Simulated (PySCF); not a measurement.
Gas-phase reaction: 2 Si2H6 + 5 C2H2 (acetylene) → 4 H3SiCCH + C2H6

Energies from PySCF, thermal terms from the rigid-rotor harmonic-oscillator model, ideal gas at 1 bar. † marks an energy on the PBE0/def2-TZVP geometry and frequencies; other levels use their own. MP2 freezes the core. All species are closed-shell singlets. B3LYP is the form with VWN-RPA correlation. MP2 isn't extrapolated to the basis-set limit; its ΔH°(298 K) is -463.6 kJ in def2-SVP and -470.4 kJ in def2-TZVPP. The harmonic model lacks anharmonicity and excited electronic states, which grow with temperature; levels with a mode under 35 cm⁻¹ are left out. Internal rotation in Si2H6, C2H6 is treated as a harmonic vibration of one conformer, which makes the entropy rough.

ΔH° and ΔS° at 298 K: B3LYP/def2-TZVP† -432 kJ, -249 J/K; BLYP/def2-TZVP† -403 kJ, -249 J/K; HF/def2-TZVP† -437 kJ, -249 J/K; M06-2X/def2-TZVP† -453 kJ, -249 J/K; MP2/def2-SVP† -464 kJ, -249 J/K; PBE/def2-SVP -450 kJ, -250 J/K.

Problem. With the heat capacities included, give log10 K (1 bar) at 500, 800, 1000, 2000, 2500 K from B3LYP/def2-TZVP†, BLYP/def2-TZVP†, HF/def2-TZVP†, M06-2X/def2-TZVP†, MP2/def2-SVP†, PBE/def2-SVP.

Solution. 
```tsv
T (K)	B3LYP/def2-TZVP†	BLYP/def2-TZVP†	HF/def2-TZVP†	M06-2X/def2-TZVP†	MP2/def2-SVP†	PBE/def2-SVP
500	31.9	28.9	32.4	34.1	35.2	33.7
800	14.6	12.8	14.9	16.0	16.7	15.8
1000	8.8	7.3	9.1	9.9	10.5	9.8
2000	-2.8	-3.5	-2.6	-2.2	-1.9	-2.2
2500	-5.0	-5.6	-4.9	-4.6	-4.4	-4.6
```
